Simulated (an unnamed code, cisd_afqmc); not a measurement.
System: C₂H₂Cl₂, charge 0, singlet. C2H2Cl2 (SMILES C=C(Cl)Cl).
B3LYP-D3(BJ)/def2-TZVP minimum from the unnamed code:
```xyz
6

C     -1.7321    -0.0381     0.2072
C     -0.4194    -0.0092     0.0502
Cl     0.5580    -1.4386     0.0439
Cl     0.4690     1.4611    -0.1668
H     -2.3035     0.8781     0.2047
H     -2.2465    -0.9781     0.3396
```

Atomisation energy term by term, kcal/mol (programs: unnamed code, cisd_afqmc). UHF or UKS for unpaired electrons; spin-orbit terms are left out. Correlated methods leave the cores frozen. Rows without X2C or -DK are non-relativistic. AFQMC/CISD: phaseless, guided by CISD from CCSD amplitudes; bars are statistical, one sigma. Outlying blocks are dropped, and bars are widened where a walk drifts. Over all cases where full CI ran beside it in this data, AFQMC minus full CI had a median of +0.1 mEh and passed +0.4 mEh in a tenth of the cases. CBS(X,Y): correlation extrapolated as X^-3, Hartree-Fock from the larger set. A bracket is a step between two methods taken in the basis named. 'core' is core correlation in cc-pwCVTZ (1s frozen past Ne), 'X2C' scalar relativity in cc-pVTZ-DK, both at CCSD(T). Where a partner has so few electrons that a lower coupled-cluster level is exact, that level stands in. The restricted determinant of C2H2Cl2 (C=C(Cl)Cl, singlet) is unstable towards broken spin symmetry in at least one set run.

```tsv
term	basis	kcal/mol
Hartree-Fock	cc-pV(Q+d)Z	363.90
CCSD correlation	CBS(cc-pV(T+d)Z,cc-pV(Q+d)Z)	141.05
(T)	CBS(cc-pV(T+d)Z,cc-pV(Q+d)Z)	14.04
CCSDT(Q) - CCSD(T)	cc-pV(D+d)Z	0.57
core correlation	cc-pwCVTZ	2.65
scalar relativity	X2C, cc-pVTZ-DK	-0.70
minus zero-point energy	B3LYP-D3(BJ)/def2-TZVP, harmonic	-21.06
sum: D0		500.4
```

The step beyond CCSD(T) by other levels: AFQMC/CISD in cc-pV(T+d)Z 0.82 ± 0.29 kcal/mol.
